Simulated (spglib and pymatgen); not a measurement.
## CeGa₃Ag in I-4m2

Space group I-4m2 (No. 119); a = b = 4.346 Å, c = 10.825 Å, α = β = γ = 90.00°

```json
[
 {"atom": "Ce", "site": "2a", "symmetry": "-4m2", "x": "0.0000", "y": "0.0000", "z": "0.0000"},
 {"atom": "Ga", "site": "4e", "symmetry": "2mm.", "x": "0.0000", "y": "0.0000", "z": "0.3867"},
 {"atom": "Ga", "site": "2c", "symmetry": "-4m2", "x": "0.0000", "y": "0.5000", "z": "0.2500"},
 {"atom": "Ag", "site": "2d", "symmetry": "-4m2", "x": "0.5000", "y": "0.0000", "z": "0.2500"}
]
```

Task: Expand the sites to the full conventional cell.

Result: 10 atoms, in fractional coordinates:

```
atom       x       y       z
----  ------  ------  ------
Ce    0.0000  0.0000  0.0000
Ce    0.5000  0.5000  0.5000
Ga    0.0000  0.0000  0.3867
Ga    0.0000  0.0000  0.6133
Ga    0.5000  0.5000  0.1133
Ga    0.5000  0.5000  0.8867
Ga    0.0000  0.5000  0.2500
Ga    0.5000  0.0000  0.7500
Ag    0.0000  0.5000  0.7500
Ag    0.5000  0.0000  0.2500
```

Structure: Materials Project mp-1226621, relaxed with DFT. (spglib and pymatgen; tolerance 0.01 Å.)
